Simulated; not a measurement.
One thermal frame of composition Cu11Sn, cell Cu44Sn4, first heated far above this temperature, then brought to it [in the run: it was liquid; mean temperature 1346 K (target 1300 K); density 7.71 g/cm³, volume +5 % from the start cell's; mean pressure 0.8 GPa against a target of 0], 1300 K, computed (plane waves, PAW) at several levels on the same positions and k-sampling (one point, (1/4, 1/4, 1/4)); no spin polarisation or spin-orbit coupling.

The frame comes from MD with PBE. The base level is PBE (cutoff 420 eV), whose static pressure on this k-sampling is -1.2 GPa. On the run's last frame a denser k-mesh moved the forces by 0.064 eV/Å rms, the static pressure by -0.09 GPa and the free energy by -2 meV/atom, which is about how far such values are converged. That check is the base level's. Differences between levels on one k-sampling err less than the absolute values. Cutoffs of the other levels: 500 eV for r2SCAN, the files' default (420 eV for most) otherwise. Volume per atom 14.68 Å³.

| level | static pressure less the base's (GPa) | rms force change from the base (eV/Å) | cost |
|---|---|---|---|
| PBE | 0 | 0 | (base) |
| r2SCAN | -4.5 | 0.08 | very roughly 4 core-minutes |
| PBEsol | -6.0 | 0.08 | very roughly 90 core-seconds |
| LDA | -10.3 | 0.17 | very roughly 80 core-seconds |

The program is a quantum-chemistry and plane-wave code.
